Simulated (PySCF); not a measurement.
Gas-phase reaction: 2 TiO2 + H2O + 3 Cl2 ⇌ 2 TiCl3OH + O3

Method: PySCF energies plus ideal-gas RRHO corrections (1 bar). † marks an energy on the PBE0/def2-TZVP geometry and frequencies; other levels use their own. CCSD(T) freezes the core. 6-31G* has spherical d functions here. All species are closed-shell singlets. B3LYP is the form with VWN-RPA correlation. TiCl3OH: computed as isolated molecules; such fragments, hydroxides, amides, oligomers or adducts are transient or little studied in the gas. CCSD(T) isn't extrapolated to the basis-set limit. Strong static correlation: O3. Warning, large T1 diagnostic: O3, TiCl3OH, TiO2 (CCSD(T)/def2-SVP†). Warning, point group unlike the PBE0 one: TiCl3OH (HF/6-31G*).

| level | ΔH°(298 K), kJ |
|---|---|
| B3LYP/6-31G* | ? |
| B3LYP/def2-TZVP† | -811 |
| CCSD(T)/def2-SVP† | ? |
| HF/6-31G* | -886 |
| HF/def2-TZVP† | -929 |
| r2SCAN/def2-TZVP† | ? |

Question: Some entries are withheld; supply them.

Answer: 
- B3LYP/6-31G*, ΔH°(298 K), kJ: -871
- CCSD(T)/def2-SVP†, ΔH°(298 K), kJ: -884
- r2SCAN/def2-TZVP†, ΔH°(298 K), kJ: -902
